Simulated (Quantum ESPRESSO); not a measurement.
Quantum ESPRESSO 7.5, DFT, PBE, plane waves, SSSP 1.1.2 efficiency PBE: graphene sheet, 1x1, 2 atoms. Basis and mesh were picked for this test and aren't claimed converged.

```json
{
 "cell": "2.46, 2.46, 14.00 Å; 90, 90, 120°",
 "task": "scf",
 "k mesh": "24×24×1",
 "ecutwfc": "45 Ry",
 "ecutrho": "360 Ry",
 "occupations": "smearing",
 "smearing": "mv",
 "degauss": "0.02 Ry",
 "conv_thr": "2e-09 Ry",
 "tprnfor": "true",
 "tstress": "false",
 "diagonalization": "david (default)",
 "mixing_mode": "plain (default)",
 "mixing_beta": "0.7 (default)",
 "mixing_ndim": "8 (default)",
 "k-points computed": "61",
 "bands": "8",
 "electrons": "8",
 "G-vectors of the density": "56913",
 "FFT grid": "30×30×160",
 "symmetry_operations": "24"
}
```

Machine: one whole node, Intel Xeon 6 (Granite Rapids), 96 cores on 1 socket, 2 hardware threads a core, 3 L3 cache groups, 3 NUMA nodes.

Each set of copies ran two to five times on the otherwise empty node; times are medians from launch to the last exit. Unless noted, each process is bound to its own block of adjacent cores. The build: conda-forge: Open MPI 5.0, OpenMP, OpenBLAS 0.3.34 (pthreads), FFTW, ScaLAPACK, ELPA; another build can shift the numbers. Scratch files lie in a memory file system.

Ways to fill 96 cores (the node offers 665 GiB):
- 6 copies of 16 ranks, -nk 16
- 96 copies of 2 ranks, on both hardware threads of half as many cores, -nk 2
- 48 copies of 2 ranks, -nk 2
- 24 copies of 4 ranks, -nk 4
- 96 ranks, -nk 32
- 8 copies of 12 ranks, -nk 12
- 2 copies of 48 ranks, -nk 24
- 4 copies of 24 ranks, -nk 24
- 96 copies of 1 rank, -nk 1
- 12 copies of 8 ranks, -nk 8
- 48 copies of 2 ranks, unpinned, -nk 2

Problem. Many such jobs are to be run on this machine. Which way of sharing its cores gives the most finished jobs an hour?

Solution. 96 copies of 1 rank, -nk 1: 29000 jobs an hour. At the low end 96 ranks, -nk 32 gives 2100. Alone on the node, 2 ranks takes 5.8 s; beside 47 other copies 7.1 s.

```csv
way,time till all copies end,jobs an hour,"memory in all, scratch files included"
"96 copies of 1 rank, -nk 1",12 s,29000,12 GiB
"96 copies of 2 ranks, on both hardware threads of half as many cores, -nk 2",14 s,26000,15 GiB
"48 copies of 2 ranks, -nk 2",7.1 s,24000,7.2 GiB
"48 copies of 2 ranks, unpinned, -nk 2",8.7 s,20000,7.4 GiB
"24 copies of 4 ranks, -nk 4",4.8 s,18000,5.5 GiB
"12 copies of 8 ranks, -nk 8",3.6 s,12000,4.7 GiB
"8 copies of 12 ranks, -nk 12",3.3 s,8800,4.4 GiB
"6 copies of 16 ranks, -nk 16",3.4 s,6400,4.6 GiB
"4 copies of 24 ranks, -nk 24",2.9 s,5000,4.7 GiB
"2 copies of 48 ranks, -nk 24",1.9 s,3900,3.0 GiB
"96 ranks, -nk 32",1.7 s,2100,2.4 GiB
```
